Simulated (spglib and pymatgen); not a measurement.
A powder of EuPAu is hexagonal.

Simulated powder pattern, Cu Kα1, λ = 1.54056 Å (kinematic, ideal powder, no thermal factors, no anomalous dispersion; the 18 strongest lines at most, above 1 %, up to 2θ = 90°):

```json
[
 {"2θ (°)": "21.34", "I/Imax (%)": "3.9"},
 {"2θ (°)": "26.25", "I/Imax (%)": "48"},
 {"2θ (°)": "32.28", "I/Imax (%)": "100"},
 {"2θ (°)": "40.56", "I/Imax (%)": "16"},
 {"2θ (°)": "42.09", "I/Imax (%)": "49"},
 {"2θ (°)": "43.47", "I/Imax (%)": "15"},
 {"2θ (°)": "47.66", "I/Imax (%)": "2.7"},
 {"2θ (°)": "50.29", "I/Imax (%)": "8.8"},
 {"2θ (°)": "54.02", "I/Imax (%)": "23"},
 {"2θ (°)": "59.88", "I/Imax (%)": "5.3"},
 {"2θ (°)": "60.96", "I/Imax (%)": "5.0"},
 {"2θ (°)": "62.11", "I/Imax (%)": "31"},
 {"2θ (°)": "67.61", "I/Imax (%)": "7.4"},
 {"2θ (°)": "70.76", "I/Imax (%)": "21"},
 {"2θ (°)": "72.73", "I/Imax (%)": "9.6"},
 {"2θ (°)": "75.89", "I/Imax (%)": "5.4"},
 {"2θ (°)": "76.93", "I/Imax (%)": "8.5"},
 {"2θ (°)": "87.77", "I/Imax (%)": "6.2"}
]
```

**Question.** Assign Miller indices and find the cell.

**Answer.** Centring P, a = 4.290 Å, b = 4.290 Å, c = 8.320 Å, α = 90.00°, β = 90.00°, γ = 120.00°. Lines: 21.34° (0002), 26.25° (1 0 -1 1), 32.28° (1 0 -1 2), 40.56° (1 0 -1 3), 42.09° (1 1 -2 0), 43.47° (0004), 47.66° (1 1 -2 2), 50.29° (2 0 -2 1), 54.02° (2 0 -2 2), 59.88° (2 0 -2 3), 60.96° (1 0 -1 5), 62.11° (1 1 -2 4), 67.61° (2 1 -3 1), 70.76° (2 1 -3 2), 72.73° (1 0 -1 6), 75.89° (2 1 -3 3), 76.93° (3 0 -3 0), 87.77° (2 0 -2 6). The structure behind the pattern has space group P6₃/mmc (No. 194); the lines alone need not fix it.

Coordinates from mp-22783 of the Materials Project (computed, not measured). Analysis: spglib and pymatgen, 0.01 Å.
